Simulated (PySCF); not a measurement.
Mo(NH)(F)2(Cl)2 (Cl2F2HMoN), SMILES [Cl][Mo]([F])([F])([Cl])=[NH], multiplicity 1. Geometry: B3LYP-D3(BJ)/def2-SVP. The multiplicity is an assumed one; other spin states were not compared. The def2 effective core potentials stand for the cores of Mo; spin–orbit coupling is left out.

Task: Give the equilibrium geometry at B3LYP-D3(BJ)/def2-SVP (PySCF confirms it by a frequency run) as Cartesian coordinates in Å, and its point group. (An estimate is asked for; the answer gives what the named calculation found.)

Result: point group C2v.
```xyz
7

Mo     0.0000     0.0000    -0.1296
N      0.0000     0.0000    -1.8127
H      0.0000     0.0000    -2.8327
F      1.8111     0.0000     0.2916
F     -1.8111     0.0000     0.2916
Cl     0.0000    -2.2366     0.4623
Cl     0.0000     2.2366     0.4623
```
